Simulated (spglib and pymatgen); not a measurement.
## Rb2ScInCl6 structure problem

```
CELL_PARAMETERS angstrom
      0.00000     5.46835     5.46835
      5.46835     0.00000     5.46835
      5.46835     5.46835     0.00000
ATOMIC_POSITIONS crystal
  Rb 0.75000 0.75000 0.75000
  Rb 0.25000 0.25000 0.25000
  Sc 0.00000 0.00000 0.00000
  In 0.50000 0.50000 0.50000
  Cl 0.77246 0.22754 0.22754
  Cl 0.22754 0.77246 0.77246
  Cl 0.22754 0.77246 0.22754
  Cl 0.77246 0.22754 0.77246
  Cl 0.22754 0.22754 0.77246
  Cl 0.77246 0.77246 0.22754
```

Problem. What is the symmetry of this crystal? Give space group, standard cell and sites.

Solution. Cubic, point group m-3m, Pearson symbol cF40; the primitive cell holds 10 atoms. Sites, in one of the equivalent choices of origin:

Space group Fm-3m (No. 225); a = 10.9367 Å, b = 10.9367 Å, c = 10.9367 Å, α = 90.00°, β = 90.00°, γ = 90.00°

```json
[
 {"atom": "Rb", "site": "8c", "symmetry": "-43m", "x": "0.2500", "y": "0.2500", "z": "0.2500"},
 {"atom": "Sc", "site": "4a", "symmetry": "m-3m", "x": "0.0000", "y": "0.0000", "z": "0.0000"},
 {"atom": "In", "site": "4b", "symmetry": "m-3m", "x": "0.5000", "y": "0.5000", "z": "0.5000"},
 {"atom": "Cl", "site": "24e", "symmetry": "4m.m", "x": "0.0000", "y": "0.0000", "z": "0.2275"}
]
```

The structure is the DFT-relaxed one (GGA, GGA+U or r2SCAN) of Materials Project entry mp-1114049. Analysis: spglib and pymatgen, 0.01 Å.
